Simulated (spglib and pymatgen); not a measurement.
# La(BIr)₄ structure problem

Space group P4₂/n, origin choice 1 (No. 86); a = 7.725 Å, b = 7.725 Å, c = 3.972 Å, α = 90.00°, β = 90.00°, γ = 90.00°

```tsv
atom	site	symmetry	x	y	z
La	2b	-4..	0.0000	0.0000	0.5000
B	8g	1	0.1583	0.7203	0.1057
Ir	8g	1	0.1093	0.3411	0.1061
```

Problem. Which reflections appear in the electron diffraction pattern down [110]?

Solution. one of each Friedel pair, out to 0.73 1/Å (kinematic intensities, thin crystal, no double diffraction; above 0.5 % of the strongest):

```
hkl      g (1/Å)  d (Å)  I (%)
-------  -------  -----  -----
1 -1 0     0.183  5.462     15
1 -1 1     0.311  3.213     29
1 -1 -1    0.311  3.213     29
2 -2 0     0.366  2.731     31
2 -2 1     0.444  2.251    100
2 -2 -1    0.444  2.251    100
002        0.503  1.986     83
1 -1 2     0.536  1.867    4.9
1 -1 -2    0.536  1.867    4.9
3 -3 0     0.549  1.821     27
3 -3 1     0.604  1.655    1.9
3 -3 -1    0.604  1.655    1.9
2 -2 2     0.623  1.606     11
2 -2 -2    0.623  1.606     11
4 -4 0     0.732  1.366     91
```

Structure: Materials Project mp-9596, relaxed with DFT. Analysis: spglib and pymatgen, 0.01 Å.
